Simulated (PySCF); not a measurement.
Gas-phase reaction: 2 Cl + 2 GeH3 → GeH2Cl2 + GeH4

Energies from PySCF (xtb for GFN2), thermal terms from the rigid-rotor harmonic-oscillator model, ideal gas at 1 bar. † marks an energy on the PBE0/def2-TZVP geometry and frequencies; other levels use their own. Open shells (unrestricted): Cl (multiplicity 2, electronic degeneracy 6), GeH3 (multiplicity 2); the rest are closed-shell singlets. GFN2 has no spin-polarisation term. Spin-orbit splitting is ignored; it lowers the true energy and changes the entropy of Cl. B3LYP is the form with VWN-RPA correlation. Ge: all electrons, no relativistic terms. GeH3: computed as isolated molecules; such fragments, hydroxides, amides, oligomers or adducts are transient or little studied in the gas. The harmonic model lacks anharmonicity and excited electronic states, which grow with temperature; levels with a mode under 35 cm⁻¹ are left out.

ΔH° and ΔS° at 298 K: B3LYP/def2-TZVP† -778 kJ, -278 J/K; BLYP/def2-TZVP† -767 kJ, -278 J/K; GFN2-xTB -885 kJ, -274 J/K.

Task: With the heat capacities included, give log10 K (1 bar) at 600, 1400, 1800, 2000, 2500 K from B3LYP/def2-TZVP†, BLYP/def2-TZVP†, GFN2-xTB.

Result: 
| T (K) | B3LYP/def2-TZVP† | BLYP/def2-TZVP† | GFN2-xTB |
|---|---|---|---|
| 600 | 53.1 | 52.2 | 62.7 |
| 1400 | 14.4 | 14.0 | 18.6 |
| 1800 | 8.0 | 7.7 | 11.3 |
| 2000 | 5.7 | 5.5 | 8.7 |
| 2500 | 1.7 | 1.5 | 4.1 |
